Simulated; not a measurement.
## One base run on RbMgSbO₃ (P1, 6 atoms in the cell) and variants with one or two settings moved

```
RbMgSbO3
1.0
    3.14301     1.81462     3.76959
   -3.14301     1.81462     3.76959
    0.00000    -3.62923     3.76959
Rb Mg Sb O
1 1 1 3
Direct
  0.89736   0.88883   0.89801
  0.32144   0.32068   0.32006
  0.56864   0.57425   0.56001
  0.49136   0.49232   0.96926
  0.96886   0.50192   0.49343
  0.49281   0.96247   0.49969
```

Base run A: HSE06, default PAW files made with PBE, self-consistent single point.

Its settings: basis.ecutwfc = 30.9 Ry; kpoints.mp_grid.grid = 3 3 3; kpoints.mp_grid.shift = 0.5 0.5 0.5; hamiltonian.xc = hse06; hamiltonian.pseudopotentials = {kind: paw} (the program's default PAW files); scf.occupations.method = fixed.

The starting cell comes from a database of computed structures (which also holds hypothetical and non-ambient phases and stackings), without a prior relaxation at this level. Its atoms were displaced at random from the sites of space group no. 160. Spin-orbit coupling is off. In the base run, forces exceed 1 eV/Å. The program's pressure includes its estimate of the finite-basis (Pulay) stress. The shifted mesh does not hold Γ, so a gap read on it misses any band edge there.

ΔF is the free energy per atom less that of run A. A dash stands where there is no value to compare (another energy zero or no entropy term, no result, no spin, no clean gap, or a mesh too coarse for one). Total energies depend on the potentials, the functional and any Hubbard or dispersion term, so they are compared only between runs that share all of them.

Runs D sample the zone with one or two k-points, far too few for so small a cell.

Run A gave: pressure (GPa) -2.23; largest force (eV/Å) 2.307; gap on the mesh (eV) 3.759; k-points 14.

Runs:
- B: hamiltonian.xc: hse06 → pbesol [PBEsol]
- C: hamiltonian.xc: hse06 → pbe0 [PBE0]
- D: kpoints.mp_grid.grid: 3 3 3 → 1 1 1
- E: kpoints.mp_grid.grid: 3 3 3 → 2 2 2
- F: scf.convergence.dr2_threshold: default (1e-07 eV) → 0.001 eV
- G: scf.mixing.algorithm: default (the program chose MSR1) → anderson; scf.mixing.beta: default → 0.2
- H: scf.exx.singularity: default → none
- I: scf.mixing.algorithm: default (the program chose MSR1) → msr1

Task: What does run B change against A?

Result: The pressure goes from -2.23 to -1.70 GPa, the largest force goes from 2.307 to 1.766 eV/Å and the gap on the mesh goes from 3.759 to 2.671 eV.

Task: What does run C change against A?

Result: The pressure moves little (-2.23 to -2.27 GPa), the largest force moves little (2.307 to 2.315 eV/Å) and the gap on the mesh goes from 3.759 to 4.477 eV.

| run | ΔF (meV/atom) | pressure (GPa) | largest force (eV/Å) | gap on the mesh (eV) | k-points |
|---|---|---|---|---|---|
| A | 0.00 | -2.23 | 2.307 | 3.759 | 14 |
| B | – | -1.70 | 1.766 | 2.671 | 14 |
| C | – | -2.27 | 2.315 | 4.477 | 14 |
| D | 640.6 | 2.47 | 4.772 | 3.928 | 1 |
| E | -27.3 | -2.47 | 2.105 | 5.763 | 4 |
| F | 0.00 | -2.23 | 2.307 | 3.759 | 14 |
| G | 0.00 | -2.23 | 2.307 | 3.759 | 14 |
| H | – | -2.23 | 2.306 | 3.759 | 14 |
| I | 0.00 | -2.23 | 2.307 | 3.759 | 14 |

Keys are those of the program.
